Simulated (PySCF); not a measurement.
Si(Br)(OH)3 (BrH3O3Si), SMILES O[Si](O)(O)Br. Geometry optimised at PBE0-D3(BJ)/def2-SVP. The values are those of a single conformer.

The numbers are results of PBE0-D3(BJ)/def2-SVP (PySCF), not measurements.

Harmonic wavenumbers (cm⁻¹): 107, 107, 245, 245, 254, 293, 328, 328, 471, 796, 796, 812, 829, 1012, 1012, 3938, 3938, 3940. Rotational constants (GHz): 3.892, 1.519, 1.519; symmetry number 3.

Task: Work out the zero-point energy and the ideal-gas rigid-rotor harmonic-oscillator thermochemistry at 298.15 K and 1 atm.

Result: ZPE = ½ Σ hcν = ½ × 19452 cm⁻¹ = 27.81 kcal/mol. H − E(el) = 33.15 kcal/mol. Entropy in cal/(mol K): translation 41.10, rotation 25.79, vibration 17.60, total 84.49. G − E(el) = 7.96 kcal/mol. Cp = 26.65 cal/(mol K). Modes under 150 cm⁻¹ make the vibrational entropy uncertain.
